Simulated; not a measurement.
# PtS2 (1T monolayer): converging the G0W0 gap

Aim: see how the G0W0 gap of PtS2 (1T monolayer) on PBE moves with empty bands and screening cutoff, and what each rung costs.

Main program and level: unnamed code; G0W0 on PBE, plane waves, PAW.

**1. The structure**

The cell holds 3 atoms: 1 Pt and 2 S. Cell: a = 3.541 Å, b = 3.541 Å, c = 28.200 Å, α = 90.0°, β = 90.0°, γ = 120.0°. Vacuum lies along c.

The structure was relaxed with PBE-D3(BJ). The runs that relaxed it are not among those shown. Spin-orbit coupling is left out unless a step names it. The default PAW set here is soft_2. Its files were made with PBE. The Coulomb interaction is cut off across the vacuum.

**2. 114 empty bands, screening to 30 eV**

Now the one-shot GW correction: screening in the RPA, then the self-energy of the levels asked for.

The input, input.yaml:

```yaml
crystal:
  lattice:
    - [3.5414133322, 0.0, 0.0]
    - [-1.7707066661, 3.066953911, 0.0]
    - [0.0, 0.0, 28.2]
  atoms:
    - { symbol: Pt, position: [0.0, 0.0, 0.5] }
    - { symbol: S, position: [0.3333333333, 0.6666666667, 0.5440360165] }
    - { symbol: S, position: [0.6666666667, 0.3333333333, 0.4559639835] }
  periodic: [true, true, false]
kpoints:
  mp_grid: { grid: [6, 6, 1] }
hamiltonian:
  xc: pbe
scf:
  occupations: { method: fixed }
gw:
  n_empty_bands: 114
  ecut_chi: 30
  qp_bands: [v2, c2]
  qp_kpoints: band_edges
  screening: { model: contour_deformation }
```

Launch:

```
dft run input.yaml --threads 4 --pin off --max-ram 17510MiB --backend cpu --events-out ev --progress --plain --runs-dir out
```

Numbers of over 12 decimals in the logs are rounded to 6 here.

What it wrote:

```text
Engine: dft, aarch64-unknown-linux-gnu
Pseudopotentials: kind: paw
Pseudopotential: Pt, paw, valence charge 18, recommended cutoff 420 eV (normal), Pt.paw
Pseudopotential: S, paw, valence charge 6, recommended cutoff 420 eV (normal), S.paw
Functional definition: PBE
  parameter kappa = 0.804
  parameter beta = 0.066725
  exchange = pbe_x(kappa = kappa, mu = beta*pi^2/3)
  correlation = pbe_c(beta = beta)
Crystal: 3 atoms, lattice volume = 306.290 Å³
Basis set: ecut = 420 eV, 5945 PW (Γ)
Bands: 19, of which v1, the nominal top of the filled ones, is band 15 counted from 1 (14 counted from 0)
Symmetry: 12 space group operations
Space group: P-3m1 (ITA 164), of the structure as read, at distance tolerance 6.7e-5 Å
k-points: 7 of 36
Non-local potential: Pt, projectors of the file, l = 0: 3, l = 1: 2, l = 2: 2, l = 3: 1
Non-local potential: S, projectors of the file, l = 0: 2, l = 1: 2, l = 2: 2
PAW form: soft (Blöchl's): semilocal exchange-correlation on the pseudo side does not see the compensation charge
PAW one-centre angular grid: Pt, 590 points (default); XC on 64 Gauss nodes
PAW one-centre angular grid: S, 110 points (default); XC on 64 Gauss nodes
Initial density: superposition of atomic densities (neutral atoms: chi_scale 0, normalization atom), corrected by the library's trained network
Initial wavefunctions: pseudopotential atomic-orbital guess
Functional: x = pbe(κ = 0.804, μ = 0.219515), c = pbe(β = 0.066725)
SCF iter   1: F=—  HF=-14328.244903 eV  |F-HF|=—  |Δ(HF+E_count)|=         —  Δρ=1.19e-3  dr2=3.48e-3  ethr=1.77e-3  ⟨swp⟩=7.9  Hψ=874  notcnv=0  defer=13
preconditioner: auto → none  [insulator: Δε(μ)=2.086 eV  Ē_g=9.351 eV  n_scr=16 (ndim 8)  ℏωp=10.0 eV  f_vac=0.779  ε∞_Penn≈2.1]
SCF iter   2: F=—  HF=-14328.246371 eV  |F-HF|=—  |Δ(HF+E_count)|=   1.47e-3  Δρ=8.13e-4  dr2=2.29e-3  ethr=1.16e-5  ⟨swp⟩=4.4  Hψ=448  notcnv=0  defer=14
SCF iter   3: F=—  HF=-14328.246407 eV  |F-HF|=—  |Δ(HF+E_count)|=   3.61e-5  Δρ=5.06e-4  dr2=1.16e-3  ethr=7.63e-6  ⟨swp⟩=2.9  Hψ=230  notcnv=0  defer=14
SCF iter   4: F=—  HF=-14328.246378 eV  |F-HF|=—  |Δ(HF+E_count)|=   2.88e-5  Δρ=1.80e-4  dr2=8.13e-5  ethr=3.86e-6  ⟨swp⟩=2.9  Hψ=234  notcnv=0  defer=14
SCF iter   5: F=—  HF=-14328.246433 eV  |F-HF|=—  |Δ(HF+E_count)|=   5.51e-5  Δρ=3.69e-5  dr2=1.51e-6  ethr=2.71e-7  ⟨swp⟩=3.0  Hψ=271  notcnv=0  defer=14
SCF iter   6: F=—  HF=-14328.246439 eV  |F-HF|=—  |Δ(HF+E_count)|=   5.26e-6  Δρ=8.78e-6  dr2=2.17e-7  ethr=5.04e-9  ⟨swp⟩=3.6  Hψ=319  notcnv=0  defer=14
SCF iter   7: F=-14328.246439 eV  HF=-14328.246439 eV  |F-HF|=4.34e-9  |Δ(HF+E_count)|=   1.43e-7  Δρ=1.41e-6  dr2=7.39e-9  ethr=3.33e-10  ⟨swp⟩=16.1  Hψ=859  notcnv=0
SCF 1 converged in 7 iterations: F = -14328.246439 eV  dr2 = 7.39e-9
  greatest PAW one-centre occupation: 1.000 electrons in one spin orbital (limit 2), on the Pt atom at site 0 (counted from 0), in its partial waves of l = 0
NSCF: frozen V_eff on 7 k-points
G₀W₀ screening: q 1/7
[... further progress lines ...]
SCF converged after 7 iterations
Free energy (F): -14328.246439 eV
Harris-Foulkes:  -14328.246439 eV  (|F-HF|=4.34e-9)
Internal energy: -14328.246439 eV  (E = F + TS)
E sigma→0 (E₀):  -14328.246439 eV
Fermi energy:    -6.362981 eV
--- Per-component energies (eV) ---
  E_band       = -807.757424
  E_kinetic    = 849.618829
  E_local      = -47256.712860  (includes V_loc(G=0)·N_el)
  E_nonlocal   = 255.112491
  E_hartree    = 23059.516747
  E_xc         = -455.602097
  E_vxc        = -477.173217  (∫ρ·V_xc dr)
  E_paw        = -10653.849789  (= ΣΔE_a)
  E_vpaw       = -297.627621  (= ΣTr[D̂ρ^β])
  E_aug_tail   = 0.000193  (compensation charges beyond the density's cutoff)
  E_ewald      = 19873.670048
  E_smearing   = -0.000000  (= −TS)
  E_closure    = 0.000000  (closes the sum)
  Σ components = -14328.246439   (vs F -14328.246439, Δ=0.00e0)
--- Band table (eV; the first three rows and the last of 7) ---
  k-point 0: bands = [... 11 lower, -7.1732, -7.0611, -6.5936, -6.5936, -3.1058, -3.1058, -0.9144, -0.5601]
  k-point 1: bands = [... 11 lower, -8.0824, -6.6567, -6.5251, -6.3704, -4.2805, -3.4435, -0.2273, -0.0362]
  k-point 2: bands = [... 11 lower, -8.4692, -7.5315, -7.1655, -6.7920, -4.1520, -3.4839, -0.6156, 1.0071]
  k-point 6: bands = [... 11 lower, -8.8153, -8.6512, -7.0474, -7.0474, -4.1747, -4.1747, 0.5244, 2.6053]
--- G₀W₀: contour deformation, 6 samples at zero and on the imaginary axis and 1 off it, 36 q-points, 114 empty bands' worth ---
  eigenvalues of the whole cell's RPA ε∞ on this k-mesh (on a slab, of 1 + 4πα/V) = 1.1518, 3.5486, 3.5486; static W/v taken at q = 0 is 0.498313
  gw.qp_kpoints: band_edges: 6 of 7 stored k-points solved, in 1 pass; an edge of the gap read off the rows below is read off those points alone
    valence top: of the k-points left out ik 3 came nearest to being solved in a further pass, in band 15 (counted from 1, as in the quasiparticle table): it holds the edge there only if its correction is more favourable than any solved in that band by at least 1.297 eV; those differ by 0.205 eV
    conduction bottom: of the k-points left out ik 3 came nearest to being solved in a further pass, in band 16 (counted from 1, as in the quasiparticle table): it holds the edge there only if its correction is more favourable than any solved in that band by at least 0.814 eV; those differ by 0.098 eV
    ik  band        ε_KS         Σx   Σc(E_QP)       V_xc       Z   E_QP_lin       E_QP  E_QP is
     0    14     -6.5936   -18.2928     2.0610   -16.3622  0.7239    -6.4636    -6.4631  root
     0    15     -6.5936   -18.2928     2.0610   -16.3622  0.7239    -6.4636    -6.4631  root
     0    16     -3.1058   -16.8861    -2.8469   -20.8476  0.7033    -1.9213    -1.9912  root
     0    17     -3.1058   -16.8861    -2.8469   -20.8476  0.7033    -1.9213    -1.9912  root
     1    14     -6.5251   -20.3721     2.4317   -18.0357  0.7261    -6.4300    -6.4298  root
     1    15     -6.3704   -23.1652     3.0378   -20.1057  0.7233    -6.3921    -6.3921  root
     1    16     -4.2805   -16.2363    -2.4244   -19.6776  0.7369    -3.2228    -3.2637  root
     1    17     -3.4435   -16.3765    -2.8453   -20.3299  0.7133    -2.2542    -2.3355  root
     2    14     -7.1655   -22.7293     3.1048   -19.6350  0.7175    -7.1551    -7.1550  root
     2    15     -6.7920   -22.1995     3.1225   -19.0253  0.7123    -6.8437    -6.8436  root
     2    16     -4.1520   -16.7782    -2.5386   -20.3620  0.7322    -3.0606    -3.1069  root
     2    17     -3.4839   -16.3778    -2.9203   -20.4144  0.7117    -2.2881    -2.3676  root
     4    14     -6.8149   -24.6125     3.4982   -21.0660  0.7150    -6.8633    -6.8632  root
     4    15     -6.3630   -20.7686     2.6335   -18.1471  0.7225    -6.3509    -6.3509  root
     4    16     -4.2518   -15.3916    -2.6043   -19.0198  0.7330    -3.1847    -3.2280  root
     4    17     -4.1368   -16.5923    -2.6680   -20.3449  0.7317    -3.0009    -3.0522  root
     5    14     -7.6222   -22.7171     3.5496   -19.0940  0.6941    -7.6959    -7.6957  root
     5    15     -6.7940   -23.4666     3.2469   -20.1881  0.7167    -6.8256    -6.8255  root
     5    16     -4.1827   -16.0050    -2.5975   -19.6329  0.7303    -3.1072    -3.1524  root
     5    17     -3.6548   -17.1639    -2.9986   -21.2894  0.7167    -2.4568    -2.5279  root
     6    14     -7.0474   -25.6554     3.8014   -21.7794  0.7108    -7.1222    -7.1220  root
     6    15     -7.0474   -25.6554     3.8014   -21.7794  0.7108    -7.1222    -7.1220  root
     6    16     -4.1747   -16.2263    -2.7652   -20.0620  0.7286    -3.0537    -3.1042  root
     6    17     -4.1747   -16.2263    -2.7652   -20.0620  0.7286    -3.0537    -3.1042  root
```

Elapsed: 15 s, on 4 threads of Arm Neoverse V1, shared host; peak memory 0.75 GiB.

The column dr2 measures how far the density is from self-consistency, as an energy; F and HF (Harris–Foulkes) agree once it is small.

Numbers from this step:

| Item | Value |
| --- | --- |
| bands summed | 129 |
| plane waves in the screening matrix | 127 |
| q-points in the mesh | 36 |
| G0W0 gap on the mesh | 3.087 eV |
| k of the valence top | 0.1667, 0.1667, 0 |
| k of the conduction bottom | 0, 0.1667, 0 |
| starting gap on the mesh | 2.082 eV |
| Z at the valence top | 0.7225 |
| Z at the conduction bottom | 0.7369 |
| least direct G0W0 gap on the computed points | 3.123 eV |

The gap on the mesh goes from 2.08 eV to 3.09 eV, a correction of +1.00 eV. Between the two edge states, bare exchange in place of the xc potential would open the gap by 6.06 eV, and correlation takes back 5.06 eV.

**3. 283 empty bands, screening to 55 eV**

Another rung: the empty bands reach about as high as the screening cutoff, so the two stay in balance.

input.yaml: that of step 2 with these lines changed.

```diff
@@ -16,5 +16,6 @@
   occupations: { method: fixed }
+  convergence: { dr2_threshold: 1.0e-10 }
 gw:
-  n_empty_bands: 114
-  ecut_chi: 30
+  n_empty_bands: 283
+  ecut_chi: 55.0
   qp_bands: [v2, c2]
```

What it wrote:

```text
[...]
Crystal: 3 atoms, lattice volume = 306.290 Å³
Basis set: ecut = 420 eV, 5945 PW (Γ)
Bands: 19, of which v1, the nominal top of the filled ones, is band 15 counted from 1 (14 counted from 0)
[... 1 set-up line left out ...]
[...]
k-points: 7 of 36
[...]
SCF iter   1: F=—  HF=-14328.244903 eV  |F-HF|=—  |Δ(HF+E_count)|=         —  Δρ=1.19e-3  dr2=3.48e-3  ethr=1.77e-3  ⟨swp⟩=7.9  Hψ=874  notcnv=0  defer=13
[...]
SCF iter   8: F=-14328.246439 eV  HF=-14328.246439 eV  |F-HF|=3.27e-11  |Δ(HF+E_count)|=   1.03e-9  Δρ=2.42e-7  dr2=6.76e-11  ethr=1.00e-12  ⟨swp⟩=15.0  Hψ=1112  notcnv=0
SCF 1 converged in 8 iterations: F = -14328.246439 eV  dr2 = 6.76e-11
[...]
NSCF: frozen V_eff on 7 k-points
G₀W₀ screening: q 1/7
[... further progress lines ...]
SCF converged after 8 iterations
Free energy (F): -14328.246439 eV
[...]
Internal energy: -14328.246439 eV  (E = F + TS)
E sigma→0 (E₀):  -14328.246439 eV
Fermi energy:    -6.362947 eV
[...]
--- Band table (eV; the first three rows and the last of 7) ---
  k-point 0: bands = [... 11 lower, -7.1731, -7.0611, -6.5935, -6.5935, -3.1058, -3.1058, -0.9144, -0.5601]
  k-point 1: bands = [... 11 lower, -8.0823, -6.6567, -6.5250, -6.3704, -4.2805, -3.4435, -0.2273, -0.0362]
  k-point 2: bands = [... 11 lower, -8.4691, -7.5315, -7.1654, -6.7919, -4.1520, -3.4838, -0.6156, 1.0071]
  k-point 6: bands = [... 11 lower, -8.8152, -8.6512, -7.0474, -7.0474, -4.1747, -4.1747, 0.5244, 2.6054]
[...]
0    14     -6.5935   -18.2928     1.7752   -16.3622  0.7179    -6.7496    -6.7489  root
     0    15     -6.5935   -18.2928     1.7752   -16.3622  0.7179    -6.7496    -6.7489  root
     0    16     -3.1058   -16.8861    -3.0973   -20.8476  0.6978    -2.1795    -2.2416  root
     0    17     -3.1058   -16.8861    -3.0973   -20.8476  0.6978    -2.1795    -2.2416  root
     1    14     -6.5250   -20.3722     2.1675   -18.0358  0.7202    -6.6948    -6.6939  root
     1    15     -6.3704   -23.1652     2.8290   -20.1057  0.7176    -6.6026    -6.6009  root
     1    16     -4.2805   -16.2363    -2.6403   -19.6776  0.7309    -3.4572    -3.4795  root
     1    17     -3.4435   -16.3765    -3.0699   -20.3299  0.7074    -2.5188    -2.5600  root
[...]
6    14     -7.0474   -25.6555     3.6213   -21.7795  0.7058    -7.3045    -7.3021  root
     6    15     -7.0474   -25.6555     3.6213   -21.7795  0.7058    -7.3045    -7.3021  root
     6    16     -4.1747   -16.2263    -2.9963   -20.0620  0.7223    -3.3081    -3.3353  root
     6    17     -4.1747   -16.2263    -2.9963   -20.0620  0.7223    -3.3081    -3.3353  root
```

The job ended after 56 s (4 threads; peak memory 1.6 GiB; 3.6 min of CPU time).

This step gave:

* bands summed: 298
* plane waves in the screening matrix: 287
* q-points in the mesh: 36
* G0W0 gap on the mesh: 3.106 eV
* k of the valence top: 0.1667, 0.1667, 0
* k of the conduction bottom: 0, 0.1667, 0
* starting gap on the mesh: 2.082 eV
* Z at the valence top: 0.7166
* Z at the conduction bottom: 0.7309
* least direct G0W0 gap on the computed points: 3.121 eV

Against the run with 6×6×1 mesh, 114 empty bands, screening to 30 eV, the gap moves by +0.019 eV.

**4. Side by side**

Times are wall times on 4 threads of Arm Neoverse V1, shared host, good to a factor of about two.

```
 mesh        files            frequency  bands summed  cutoff (eV)  start (eV)  G0W0 (eV)  time  host memory (GiB)
6×6×1  default PAW  contour deformation           129           30       2.082      3.087  15 s               0.75
6×6×1  default PAW  contour deformation           298           55       2.082      3.106  56 s                1.6
```

How the two edges are built up, in eV (the quasiparticle level is the starting level plus Σx plus Σc less Vxc):

```
      run               edge  start      Σx     Σc     Vxc     Z     QP
129 bands        valence top  -6.36  -20.77   2.63  -18.15  0.72  -6.35
129 bands  conduction bottom  -4.28  -16.24  -2.42  -19.68  0.74  -3.26
298 bands        valence top  -6.36  -20.77   2.40  -18.15  0.72  -6.59
298 bands  conduction bottom  -4.28  -16.24  -2.64  -19.68  0.73  -3.48
```

**5. What came out**

| Item | Value |
| --- | --- |
| 129 bands, 30 eV | 3.087 eV |
| 298 bands, 55 eV | 3.106 eV |
| estimated limit in bands and cutoff | 3.12 eV |
| mesh and start | 6×6×1, PBE |

A line in one over the bands through the two rungs gives 3.12 eV, +0.01 eV from the top rung; with two points alone it is an unchecked estimate. The rungs stand 0.03 eV (129 bands) and 0.01 eV (298 bands) from it. From 129 to 298 bands the gap moves by +0.02 eV while the time grows 3.8-fold. Σc changes by −0.23 eV at the valence top and −0.22 eV at the conduction bottom, so the levels themselves move more than the gap between them. The 6×6×1 mesh misses a band edge: over a band path and the mesh of a run apart the PBE gap is 1.82 eV, so the G0W0 gap over the zone may lie about 0.26 eV below its value on the mesh. The mesh in the plane is coarse for a sheet; gap and any exciton binding can still move on denser ones. The runs have no spin polarisation. For a closed low-spin shell that is the natural state; where a d or f shell is open it is a constraint, and the gap is then not the crystal's own. With d states at the gap, one-shot GW leans hard on its start. The many-body steps are scalar-relativistic: spin-orbit coupling is not in them.

[Paths, hosts, dates, memory and timing lines, banners, echoed tables and standing remarks are left out of the program output.]

[Logs are printed without paths, hosts, clocks, repeated set-up lines and the standing remarks that a program may print on its own settings, such as how far it seeks lower states.]

[Runs of the session that timed out or met a known fault of the program may be left out.]

[Cells called generated may have been cut or substituted from an entry of the Crystallography Open Database or the Materials Project.]

[Hosts, paths, dates, database ids (printed as entryN), source tags and the programs' standing remarks are cut or masked in the printed files.]
